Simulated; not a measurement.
Input (r2SCAN/def2-TZVP):

Input for the program:
```yaml
crystal:
  periodic: [false, false, false]
  atoms:
    - {symbol: Be, position_ang: [-1.08798681, -0.64175935, 0.00467535]}
    - {symbol: Be, position_ang: [1.09965026, -0.62090850, 0.02888198]}
    - {symbol: Be, position_ang: [-0.01166345, 1.26266785, -0.03355733]}
basis:
  gaussian:
    orbitals: def2-TZVP
hamiltonian:
  xc: {name: r2SCAN}
relax: {f_tol: 0.003, max_steps: 100}
```

End of the output:

```
integrals: 0.01 GiB planned
423 factors; their error is unknown
mean field: 0.10 GiB planned
mean field evaluation 1: about -1197.0535 eV, gradient 9.9e0 eV
mean field evaluation 2: about -1196.7935 eV, gradient 1.2e1 eV
mean field evaluation 4: about -1197.6689 eV, gradient 6.1e-2 eV
mean field evaluation 8: about -1197.6519 eV, gradient 1.1e-2 eV
mean field evaluation 16: about -1194.5121 eV, gradient 6.3e0 eV
mean field -1197.65189827 eV, -44.0128954640 hartree, gradient 4.1e-5 eV, S^2 0.000000; 0 other end points of the search recorded, 0 dependent functions left out
the calculation of the forces begins
reference -1197.65191002 eV, -44.0128958957 hartree; 6, 6 occupied and 51, 51 virtual orbitals, 423 factors
relax step   1: F+E_penalty+E_count = -1197.65189827 eV  Δ(F+E_penalty+E_count) = +0.000e0 eV  max|allowed force component| = 6.424e-2 eV/Å  Δτ_max = 0.0000 Å  (33 SCF iters, accepted)
these checks for a lower state are left out or cut short: starts, cluster_reference, orbital_swaps, neighbouring_geometries, increment
integrals: 0.01 GiB planned
423 factors; their error is unknown
mean field: 0.10 GiB planned
mean field -1197.65252828 eV, -44.0129186163 hartree, gradient 2.4e-5 eV, S^2 0.000000; 0 other end points of the search recorded, 0 dependent functions left out
the calculation of the forces begins
reference -1197.65254005 eV, -44.0129190488 hartree; 6, 6 occupied and 51, 51 virtual orbitals, 423 factors
relax step   2: F+E_penalty+E_count = -1197.65252828 eV  Δ(F+E_penalty+E_count) = -6.300e-4 eV  max|allowed force component| = 8.425e-3 eV/Å  Δτ_max = 0.0058 Å  (33 SCF iters, accepted)
these checks for a lower state are left out or cut short: starts, cluster_reference, orbital_swaps, neighbouring_geometries, increment
integrals: 0.01 GiB planned
423 factors; their error is unknown
mean field: 0.10 GiB planned
mean field evaluation 32: about -1197.6525 eV, gradient 1.7e-5 eV
mean field -1197.65253976 eV, -44.0129190381 hartree, gradient 1.7e-5 eV, S^2 0.000000; 0 other end points of the search recorded, 0 dependent functions left out
the calculation of the forces begins
reference -1197.65255153 eV, -44.0129194708 hartree; 6, 6 occupied and 51, 51 virtual orbitals, 423 factors
relax step   3: F+E_penalty+E_count = -1197.65253976 eV  Δ(F+E_penalty+E_count) = -1.148e-5 eV  max|allowed force component| = 5.336e-5 eV/Å  Δτ_max = 0.0009 Å  (26 SCF iters, accepted)
integrals: 0.01 GiB planned
423 factors; their error is unknown
mean field: 0.10 GiB planned
mean field -1197.65253976 eV, -44.0129190381 hartree, gradient 1.8e-5 eV, S^2 0.000000; 1 other end points of the search recorded, 0 dependent functions left out
the calculation of the forces begins
reference -1197.65255153 eV, -44.0129194708 hartree; 6, 6 occupied and 51, 51 virtual orbitals, 423 factors
Total energy: -1197.65255153 eV, -44.0129194708 hartree
Atom 0 at    -1.093773    -0.645172     0.004700 Å, force     0.000015     0.000009    -0.000000 eV/Å
Atom 1 at     1.105491    -0.624199     0.029035 Å, force     0.000021    -0.000053     0.000002 eV/Å
Atom 2 at    -0.011719     1.269371    -0.033735 Å, force    -0.000036     0.000044    -0.000002 eV/Å
Dipole moment:    -0.000003    -0.000002     0.000000 e Å
```
